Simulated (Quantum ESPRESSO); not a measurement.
A self-consistent single point of Ni₃Fe (Pm-3m, 4 atoms in the cell) with Quantum ESPRESSO

Computed with PBE, PSlibrary PAW (PBE) pseudopotentials (plane waves; Quantum ESPRESSO 7.5).

Input:

```fortran
&CONTROL
    calculation = 'scf'
    outdir = './tmp'
    pseudo_dir = './'
    tprnfor = .true.
    tstress = .true.
/
&SYSTEM
    ibrav = 0
    nat = 4
    ntyp = 2
    ecutwfc = 55
    ecutrho = 330
    occupations = 'smearing'
    smearing = 'cold'
    degauss = 0.0147
    nspin = 2
    starting_magnetization(1) = 0.375
    starting_magnetization(2) = 0.050
/
&ELECTRONS
    conv_thr = 1.0d-10
    mixing_beta = 0.3
/
ATOMIC_SPECIES
Fe    55.8450  Fe.pbe-n-kjpaw_psl.1.0.0.UPF
Ni    58.6934  Ni.pbe-n-kjpaw_psl.1.0.0.UPF
ATOMIC_POSITIONS {crystal}
Fe    0.00000000    0.00000000    0.00000000
Ni    0.00000000    0.50000000    0.50000000
Ni    0.50000000    0.00000000    0.50000000
Ni    0.50000000    0.50000000    0.00000000
K_POINTS {automatic}
9 9 9  1 1 1
CELL_PARAMETERS {angstrom}
   3.59366500     0.00000000     0.00000000
   0.00000000     3.59366500     0.00000000
   0.00000000     0.00000000     3.59366500
```

Log, with long lists cut:

```
     file Fe.pbe-n-kjpaw_psl.1.0.0.UPF: wavefunction(s)  4S 4P 3D renormalized
     file Ni.pbe-n-kjpaw_psl.1.0.0.UPF: wavefunction(s)  4S 3D renormalized
     Message from routine setup:
     using ibrav=0 with symmetry is DISCOURAGED, use correct ibrav instead
     G-vector sticks info
     --------------------
     sticks:   dense  smooth     PW     G-vecs:    dense   smooth      PW
     Sum        1201     805    241                31559    17269    2945

     bravais-lattice index     =            0
     lattice parameter (alat)  =       6.7910  a.u.
     unit-cell volume          =     313.1911 (a.u.)^3
     number of atoms/cell      =            4
     number of atomic types    =            2
     number of electrons       =        38.00
     number of Kohn-Sham states=           23
     kinetic-energy cutoff     =      55.0000  Ry
     charge density cutoff     =     330.0000  Ry
     scf convergence threshold =      1.0E-10
     mixing beta               =       0.3000
     number of iterations used =            8  plain     mixing
     Exchange-correlation= SLA  PW   PBX  PBC
                           (   1   4   3   4   0   0   0)

     crystal axes: (cart. coord. in units of alat)
               a(1) = (   1.000000   0.000000   0.000000 )
               a(2) = (   0.000000   1.000000   0.000000 )
               a(3) = (   0.000000   0.000000   1.000000 )

     reciprocal axes: (cart. coord. in units 2 pi/alat)
               b(1) = (  1.000000  0.000000  0.000000 )
               b(2) = (  0.000000  1.000000  0.000000 )
               b(3) = (  0.000000  0.000000  1.000000 )

     ./Fe.pbe-n-kjpaw_psl.1.0.0.UPF
     Pseudo is Projector augmented-wave + core cor, Zval =  8.0
     Shape of augmentation charge: PSQ
     Using radial grid of 1191 points,  6 beta functions with:
     Q(r) pseudized with 0 coefficients

     ./Ni.pbe-n-kjpaw_psl.1.0.0.UPF
     Pseudo is Projector augmented-wave + core cor, Zval = 10.0
     Shape of augmentation charge: PSQ
     Using radial grid of 1195 points,  6 beta functions with:
     Q(r) pseudized with 0 coefficients

     atomic species   valence    mass     pseudopotential
     Fe                8.00    55.84500     Fe( 1.00)
     Ni               10.00    58.69340     Ni( 1.00)

     Starting magnetic structure
     atomic species   magnetization
     Fe              0.375
     Ni              0.050

     48 Sym. Ops., with inversion, found

   Cartesian axes

     site n.     atom                  positions (alat units)
         1        Fe     tau(   1) = (   0.0000000   0.0000000   0.0000000  )
         2        Ni     tau(   2) = (   0.0000000   0.5000000   0.5000000  )
         3        Ni     tau(   3) = (   0.5000000   0.0000000   0.5000000  )
         4        Ni     tau(   4) = (   0.5000000   0.5000000   0.0000000  )

     number of k points=    35  Marzari-Vanderbilt smearing, width (Ry)=  0.0147
                       cart. coord. in units 2pi/alat
        k(    1) = (   0.0555556   0.0555556   0.0555556), wk =   0.0109739
        k(    2) = (   0.0555556   0.0555556   0.1666667), wk =   0.0329218
        k(    3) = (   0.0555556   0.0555556   0.2777778), wk =   0.0329218
   [... 32 lines left out ...]

     Dense  grid:    31559 G-vectors     FFT dimensions: (  40,  40,  40)

     Smooth grid:    17269 G-vectors     FFT dimensions: (  36,  36,  36)

     Initial potential from superposition of free atoms

     starting charge      37.9987, renormalised to      38.0000

     Self-consistent Calculation

     iteration #  1     ecut=    55.00 Ry     beta= 0.30
     Davidson diagonalization with overlap
     ethr =  1.00E-02,  avg # of iterations =  2.0

     total energy              =    -697.40234000 Ry
     estimated scf accuracy    <       3.33442300 Ry

     total magnetization       =     4.16 Bohr mag/cell
     absolute magnetization    =     4.17 Bohr mag/cell

     iteration #  2     ecut=    55.00 Ry     beta= 0.30
     Davidson diagonalization with overlap
     ethr =  8.77E-03,  avg # of iterations =  3.6

     total energy              =    -698.33514481 Ry
     estimated scf accuracy    <      21.09176964 Ry

     total magnetization       =     2.04 Bohr mag/cell
     absolute magnetization    =     2.04 Bohr mag/cell

     iteration #  3     ecut=    55.00 Ry     beta= 0.30
     Davidson diagonalization with overlap
     ethr =  8.77E-03,  avg # of iterations =  2.0

     total energy              =    -698.71247232 Ry
     estimated scf accuracy    <       2.98426899 Ry

     total magnetization       =     3.88 Bohr mag/cell
     absolute magnetization    =     3.89 Bohr mag/cell

   [... 29 blocks of this kind left out ...]

     iteration # 33     ecut=    55.00 Ry     beta= 0.30
     Davidson diagonalization with overlap
     ethr =  2.03E-11,  avg # of iterations =  1.9

     total energy              =    -698.90251276 Ry
     estimated scf accuracy    <          1.2E-09 Ry

     total magnetization       =     4.93 Bohr mag/cell
     absolute magnetization    =     5.46 Bohr mag/cell

     iteration # 34     ecut=    55.00 Ry     beta= 0.30
     Davidson diagonalization with overlap
     ethr =  3.06E-12,  avg # of iterations =  4.3

     Magnetic moment per site  (integrated on atomic sphere of radius R)
     atom   1 (R=0.292)  charge=  6.4646  magn=  2.9654
     atom   2 (R=0.292)  charge=  8.7945  magn=  0.7107
     atom   3 (R=0.292)  charge=  8.7945  magn=  0.7107
     atom   4 (R=0.292)  charge=  8.7945  magn=  0.7107

     End of self-consistent calculation

 ------ SPIN UP ------------

          k = 0.0556 0.0556 0.0556 (  2136 PWs)   bands (ev):

     4.0692   7.8063   7.8063   8.4791   8.5081   8.5081   8.5183  10.2127
    10.2706  10.2706  11.1930  11.1930  11.9254  11.9740  11.9740  12.0080
    12.0080  12.0275  12.1350  12.1350  12.1957  14.9998  14.9998

          k = 0.0556 0.0556 0.1667 (  2142 PWs)   bands (ev):

     4.3745   7.8859   7.9423   8.5821   8.5923   8.6073   8.6269  10.1160
    10.3400  10.3421  11.0806  11.2218  11.4521  11.4745  11.7994  11.8660
    11.9047  11.9112  12.0699  12.0909  12.1841  13.7391  15.7658

   [... 33 blocks of this kind left out ...]

 ------ SPIN DOWN ----------

          k = 0.0556 0.0556 0.0556 (  2136 PWs)   bands (ev):

     4.0973   8.8659   8.8788   8.8788   9.5581   9.5621   9.5621  11.3515
    11.4157  11.4157  12.3362  12.3362  12.8698  12.9661  12.9661  13.1660
    13.6769  13.8276  13.8276  13.9837  13.9837  15.2074  15.2075

          k = 0.0556 0.0556 0.1667 (  2142 PWs)   bands (ev):

     4.4032   8.8235   9.0233   9.0578   9.6521   9.6596   9.6651  11.2414
    11.4809  11.4809  12.2246  12.3515  12.4476  12.4628  12.7677  13.0964
    13.1438  13.6224  13.6649  13.7659  14.0215  14.4190  16.1695

   [... 33 blocks of this kind left out ...]

     the Fermi energy is    12.9083 ev

!    total energy              =    -698.90251276 Ry
     estimated scf accuracy    <          7.1E-11 Ry
     smearing contrib. (-TS)   =      -0.00074008 Ry
     internal energy E=F+TS    =    -698.90177268 Ry

     The total energy is F=E-TS. E is the sum of the following terms:
     one-electron contribution =     -34.54712071 Ry
     hartree contribution      =      72.50154317 Ry
     xc contribution           =    -156.00837644 Ry
     ewald contribution        =    -244.71934963 Ry
     one-center paw contrib.   =    -336.12846907 Ry

     total magnetization       =     4.93 Bohr mag/cell
     absolute magnetization    =     5.46 Bohr mag/cell

     convergence has been achieved in  34 iterations

     Forces acting on atoms (cartesian axes, Ry/au):

     atom    1 type  1   force =     0.00000000    0.00000000    0.00000000
   [... zero for the other atoms too ...]

     Total force =     0.000000     Total SCF correction =     0.000000

          total   stress  (Ry/bohr**3)                   (kbar)     P=      -71.60
  -0.00048672   0.00000000   0.00000000          -71.60        0.00        0.00
   0.00000000  -0.00048672   0.00000000            0.00      -71.60        0.00
   0.00000000   0.00000000  -0.00048672            0.00        0.00      -71.60

   JOB DONE.
```

The run converged in 34 iterations.

The starting cell has typed, rounded lattice constants, without a prior relaxation at this level. Its lattice was rescaled by a random factor within 2.5 % of one. The magnetic order is the one reached from the typed start; others were not searched systematically. With a pressure of about -7 GPa the cell is away from its equilibrium volume at this level.

Cost on one core of a shared machine: roughly 4 min.
